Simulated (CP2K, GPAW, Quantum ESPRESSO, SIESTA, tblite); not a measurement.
**P2_1/m (COD entry) LaCN2Cl, displaced supercell (120 atoms) in tblite**

Aim: run P2_1/m (COD entry) LaCN2Cl, displaced supercell (120 atoms) in tblite and see how near its forces come to a plane-wave reference.

Program: tblite 0.8.0. Level of theory: the method is named at each step. Results are calculated unless marked as measured.

## (1) The starting structure

The cell holds 120 atoms: 24 La, 24 C, 48 N and 24 Cl. Cell: a = 10.874 Å, b = 12.333 Å, c = 15.100 Å, α = 90.0°, β = 101.0°, γ = 90.0°. It derives from LaCN2Cl (P2_1/m (measured, COD)), repeated 2×3×2. P2_1/m (COD entry) LaCN2Cl (cell 5.33, 4.03, 7.545, 90, 100.8, 90), 2 x 3 x 2 conventional cells, biaxial (x, y) strain +2 %; every coordinate displaced by a Gaussian of 0.03 Å. Then every atom was moved at random, 0.02 Å r.m.s. a Cartesian component.

The yardstick, on the same geometry:

| Property | Result |
| --- | --- |
| method | Kohn-Sham DFT, PBE, SSSP efficiency 1.3.0 pseudopotentials, plane waves (Quantum ESPRESSO 7.5); sssp-pbe-1.3.0-efficiency, cutoffs 60/480 Ry, Γ point |
| r.m.s. force component | 2.121 eV/Å |
| longest force | 15.54 eV/Å |
| pressure | -2.493 GPa |
| gap (highest filled to lowest empty level) | 2.885 eV |
| time | 18 min on 4 MPI ranks of Arm Neoverse V2, shared host |
| CPU time | 74 min |

## (2) GFN1-xTB

Method: GFN1-xTB tight binding, diagonalisation.

run.py reads:

```python
import numpy as np
from ase.io import read
from tblite.ase import TBLite

atoms = read("structure.xyz")
atoms.calc = TBLite(method="GFN1-xTB", electronic_temperature=580, accuracy=1.0, max_iterations=250, mixer_damping=0.4, verbosity=1)
energy = atoms.get_potential_energy()
forces = atoms.get_forces()
print(f"energy {energy:.6f} eV")
print("forces (eV/A)")
for i, (a, f) in enumerate(zip(atoms, forces)):
    print(f"{i:4d} {a.symbol:2s} {f[0]:10.5f} {f[1]:10.5f} {f[2]:10.5f}")
stress = -atoms.get_stress(voigt=False) * 160.21766
print("stress (GPa, compression positive)")
for row in stress:
    print(" ".join(f"{x:10.4f}" for x in row))
print("charges (e)")
print(np.array2string(atoms.get_charges(), precision=4, suppress_small=True, max_line_width=110, threshold=100000))
```

structure.xyz reads:

```xyz
120
Lattice="10.87402 0.00000 0.00000 0.00000 12.33333 0.00000 -2.87075 0.00000 14.82419" Properties=species:S:1:pos:R:3 pbc="T T T"
La 4.06660 1.05327 1.96569
La -0.10537 3.02882 5.48777
C 2.65776 1.00307 4.76094
C 1.37566 3.13020 2.66954
N 2.56396 3.04929 2.51967
N 1.40329 1.07584 4.94194
N 0.10849 3.12699 2.82178
N 3.86240 1.06375 4.54465
Cl 2.69990 3.10319 7.07914
Cl 1.34491 0.97705 0.37787
La 2.71044 1.04587 9.34265
La -1.51881 3.12909 12.94211
C 1.15378 1.07645 12.18193
C -0.06395 3.10640 10.05466
N 1.20294 3.08370 9.94481
N 0.00395 1.06326 12.36619
N -1.31378 3.07495 10.29762
N 2.45701 1.01775 12.03606
Cl 1.23676 3.12169 14.51896
Cl -0.08748 0.98075 7.70828
La 4.08082 5.14645 1.92314
La -0.10843 7.15580 5.51252
C 2.64587 5.14423 4.75886
C 1.36888 7.11411 2.64167
N 2.54112 7.20353 2.57022
N 1.38818 5.10810 4.89421
N 0.11601 7.20895 2.83913
N 3.88211 5.09848 4.65850
Cl 2.66140 7.18515 7.05557
Cl 1.37797 5.10144 0.34526
La 2.69404 5.07936 9.37067
La -1.53989 7.21191 12.91676
C 1.22576 5.15200 12.10899
C -0.07633 7.18219 10.03998
N 1.13909 7.16369 9.87469
N -0.04857 5.12179 12.35492
N -1.33723 7.17430 10.21431
N 2.42121 5.13474 11.95423
Cl 1.26110 7.21216 14.54372
Cl -0.15055 5.11537 7.76387
La 4.06625 9.25468 1.97592
La -0.08005 11.34395 5.44404
C 2.59311 9.17637 4.79548
C 1.35335 11.34617 2.73195
N 2.66280 11.33359 2.51463
N 1.49351 9.21546 4.88427
N 0.12049 11.31879 2.84461
N 3.89329 9.26504 4.51486
Cl 2.73924 11.29758 7.10790
Cl 1.37276 9.24531 0.28121
La 2.66817 9.24876 9.40936
La -1.59198 11.28105 12.85331
C 1.13267 9.25308 12.10958
C -0.03201 11.27612 10.10980
N 1.17280 11.29943 9.95163
N 0.01452 9.26948 12.38798
[... 60 atom lines left out ...]
N 4.12249 11.23998 10.28517
N 7.87599 9.27664 12.00226
Cl 6.69632 11.26785 14.48561
Cl 5.33929 9.20720 7.73645
```

Run with:

```sh
> OMP_NUM_THREADS=1 python run.py > output.txt
```

The log of the run:

```text
------------------------------------------------------------
  cycle        total energy    energy error   density error
------------------------------------------------------------
      1     -304.6457821193  -3.0641954E+02   1.0549818E+00
      2     -458.4847200542  -1.5383894E+02   1.7099202E+00
      3     -339.6976570481   1.1878706E+02   1.1618607E+00
      4     -330.8686769665   8.8289801E+00   8.9380569E-01
      5     -312.0455406934   1.8823136E+01   5.8614012E-01
      6     -318.2865363772  -6.2409957E+00   1.0293735E+00
      7     -322.3871702567  -4.1006339E+00   4.6046698E-01
      8     -323.4253293577  -1.0381591E+00   3.9399874E-01
      9     -340.4125481627  -1.6987219E+01   7.8361744E-01
     10     -324.3567596859   1.6055788E+01   3.5865256E-01
[... 129 lines of further cycles ...]
    140     -328.5167733000  -6.5771308E-06   4.5646799E-04
    141     -328.5167771093  -3.8092455E-06   3.6666892E-04
    142     -328.5167804683  -3.3590260E-06   2.5054170E-04
    143     -328.5167822277  -1.7594443E-06   1.6767853E-04
    144     -328.5167828802  -6.5251356E-07   1.2311066E-04
    145     -328.5167832380  -3.5778015E-07   9.1178485E-05
    146     -328.5167834644  -2.2639347E-07   5.9081900E-05
    147     -328.5167835182  -5.3762903E-08   4.9500046E-05
    148     -328.5167835890  -7.0779777E-08   3.0900302E-05
    149     -328.5167836195  -3.0587842E-08   1.7867737E-05
------------------------------------------------------------
energy -8939.397015 eV
forces (eV/A)
   0 La    0.06138   -0.01262   -0.56960
   1 La    0.10104    0.12961    0.52150
   2 C    -3.02031    0.60353    0.13064
   3 C    -3.03088   -0.24427    0.61368
   4 N     0.43729    0.16217   -0.16034
   5 N     3.54897   -0.42206   -0.45316
   6 N     2.90622    0.05726   -0.29165
   7 N    -0.70422   -0.16797    0.18830
   8 Cl   -0.07318   -0.07869    0.12583
   9 Cl   -0.07884    0.14573   -0.24186
  10 La   -0.26514   -0.05628   -0.40669
  11 La    0.07141   -0.11127    0.39207
  12 C     7.16296   -0.36056   -1.03859
  13 C     0.72720   -0.31328    0.79251
  14 N    -4.16310    0.08315    0.08924
  15 N    -3.53111    0.03177    0.55911
  16 N     3.49919    0.16063   -0.77903
  17 N    -4.04989    0.27312    0.23571
  18 Cl   -0.03042   -0.08745    0.00262
  19 Cl    0.04678    0.07312    0.17557
  20 La   -0.03354    0.00052   -0.42221
  21 La    0.07137    0.00668    0.45154
  22 C    -2.02665   -0.39427    0.11375
  23 C    -4.76886    0.54114    1.06433
[...]
112 C    -2.42368   -0.41041   -0.24457
 113 C    -5.58562    0.10100    0.58732
 114 N     2.22392   -0.01684   -0.25351
 115 N     4.12128    0.11560   -0.20584
 116 N     3.70829    0.00078   -0.14906
 117 N    -1.89886    0.10907    0.25082
 118 Cl   -0.06605    0.15041    0.17097
 119 Cl    0.04702    0.07070   -0.00538
stress (GPa, compression positive)
   -6.0697     0.0906     0.7576
    0.0906     1.5745     0.0020
    0.7576     0.0020     0.6441
charges (e)
[ 0.862   0.8624  0.3773  0.3827 -0.4307 -0.4648 -0.455  -0.4408 -0.3342 -0.3309  0.8469  0.8462  0.3852
  0.3688 -0.4514 -0.4036 -0.4308 -0.4698 -0.3329 -0.3343  0.8407  0.847   0.3755  0.3857 -0.4352 -0.4448
 -0.4698 -0.4465 -0.3386 -0.3372  0.8441  0.8381  0.3782  0.376  -0.4384 -0.4692 -0.4658 -0.4267 -0.3305
 -0.3376  0.8588  0.8361  0.3944  0.3633 -0.4536 -0.3855 -0.4311 -0.4888 -0.3295 -0.3333  0.854   0.8404
  0.3912  0.379  -0.4364 -0.4223 -0.4663 -0.4693 -0.3406 -0.3367  0.8452  0.8379  0.3587  0.3636 -0.4228
 -0.4262 -0.4632 -0.4783 -0.3376 -0.3366  0.851   0.8554  0.3605  0.3827 -0.4666 -0.4492 -0.4353 -0.4369
 -0.3361 -0.3291  0.8561  0.8453  0.3777  0.3969 -0.4623 -0.3919 -0.4465 -0.4652 -0.3426 -0.3353  0.8509
  0.8518  0.3771  0.3714 -0.4412 -0.4671 -0.4575 -0.4106 -0.3291 -0.3389  0.8387  0.8506  0.3699  0.3692
 -0.4073 -0.4512 -0.4547 -0.4312 -0.3386 -0.3351  0.8433  0.8653  0.3714  0.3815 -0.4205 -0.4552 -0.4634
 -0.4552 -0.3368 -0.3382]
```

Banners, paths, timers and routine set-up lines are dropped from the logs unmarked, and long logs keep their key lines alone; longer cuts are marked.

Against the reference:

```
r.m.s. force component                  : 2.013 eV/Å
r.m.s. difference of force components   : 648.9 meV/Å
longest difference of force vectors     : 2573 meV/Å
force difference over r.m.s. force      : 30.59 %
slope of forces against the reference's : 0.9035
correlation of force components         : 0.9521
pressure                                : -1.284 GPa
pressure difference                     : 1.21 GPa
```

Length of the force difference by element (eV/Å):

```csv
element,atoms,mean,most
C,24,1.1,2.6
Cl,24,0.14,0.21
La,24,0.89,1.5
N,48,1.2,2.4
```

A closer look about N46, whose charge lies farthest from its element's mean: 9 atoms, nearest first, numbered in the order of the input, with positions taken from that point.

```csv
atom,x,y,z,distance (Å),bonds,Mulliken charge (e),Fx,Fy,Fz (eV/Å)
N46,0.00,0.00,0.00,0.00,3,-0.39,-11.85,0.27,1.43
C43,1.10,-0.04,-0.09,1.10,2,0.39,15.16,0.28,-2.47
N48,2.40,0.05,-0.37,2.43,4,-0.49,-3.88,-0.46,1.00
La22,-1.60,-2.06,0.63,2.68,9,0.85,0.07,0.01,0.45
La42,-1.57,2.13,0.56,2.71,10,0.84,0.08,-0.14,0.60
C44,-0.14,2.13,-2.15,3.03,3,0.36,3.88,-0.26,-0.79
N108,-3.05,0.02,-0.30,3.06,4,-0.43,-1.36,0.16,0.05
C24,-0.12,-2.10,-2.24,3.08,2,0.39,-4.77,0.54,1.06
N27,-1.38,-2.01,-2.05,3.18,4,-0.47,2.23,-0.36,-0.46
```

Atoms are counted from 1 here, from 0 in the log.

Forces lie 31 % from the reference's; the SCF took 149 steps.

## (3) Results

```
force difference from the reference : tblite GFN1-xTB, 31 %
```

**Reading.** Tight binding differs by 31 % (tblite GFN1-xTB); it is another model, with fitted parameters of its own, and the xTB methods hold dispersion. tblite GFN1-xTB needed 149 SCF steps. Periodic xTB results under one method name differ between programs and library versions. The reference's pressure holds the uncorrected Pulay stress of its 60 Ry basis, so small pressure differences, and their order, may be the reference's own error. The reference's stress is far from hydrostatic: its diagonal is -5.8, -1.9, 0.2 GPa, compression counted positive. The published positions, changed by the recipe (random displacements or longer bonds to H), lie far from the minimum at this level of theory. The reference's pressure of -2.5 GPa belongs to a cell and atoms that aren't relaxed at this level. The electronic-structure runs sample only Γ, in a cell whose shortest periodic width is 11 Å. Spin–orbit coupling is left out, which matters for the levels of the heavy elements.

[Also dropped from logs without a mark: logging warnings of Python, and SIESTA's first energy breakdown and zero terms.]

[Logs are printed without paths, hosts, clocks, repeated set-up lines and the standing remarks that a program may print on its own settings, such as how far it seeks lower states.]

[Hosts, paths, dates, database ids (printed as entryN), source tags and the programs' standing remarks are cut or masked in the printed files.]
